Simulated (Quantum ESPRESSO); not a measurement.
```yaml
crystal:
  lattice:
    - [0.00000, 4.81292, 4.81292]
    - [4.81292, 0.00000, 4.81292]
    - [4.81292, 4.81292, 0.00000]
  atoms:
    - { symbol: Cs, position: [0.75000, 0.75000, 0.75000] }
    - { symbol: Cs, position: [0.25000, 0.25000, 0.25000] }
    - { symbol: Cs, position: [0.50000, 0.50000, 0.50000] }
    - { symbol: Sc, position: [0.00000, 0.00000, 0.00000] }
    - { symbol: F, position: [0.78990, 0.21010, 0.21010] }
    - { symbol: F, position: [0.21010, 0.78990, 0.78990] }
    - { symbol: F, position: [0.21010, 0.78990, 0.21010] }
    - { symbol: F, position: [0.78990, 0.21010, 0.78990] }
    - { symbol: F, position: [0.21010, 0.21010, 0.78990] }
    - { symbol: F, position: [0.78990, 0.78990, 0.21010] }
```
The cell comes from the Materials Project (a computed structure). It is Cs3ScF6 in Fm-3m; whether this form has been observed was not checked. Stability against distortions was not tested. The run has no spin polarisation.

A lattice sum over point charges, one formal value an element (Cs +1, Sc +3, F -1), with no Sternheimer factor, costs far less than a self-consistent run. Taken along the main axis of each site's self-consistent tensor, it gives:

```csv
site,"V along that axis, point charges (a.u.)"
"F (atoms 5, 6, 7, 8, 9, 10)",0.091
```

Question: How do the values of PBE PAW (JTH datasets; density from pw.x of a modified build of Quantum ESPRESSO, gradients reconstructed from it by a script) compare?

Answer: 
```json
[
 {"site": "F", "Vzz, PAW (a.u.)": "0.125", "PAW over point charges": "1.4"}
]
```
  Cores are frozen. Against all-electron runs on small test molecules, this scheme's |Vzz| missed by −6 to +4 % (−29 % in KF) on F.
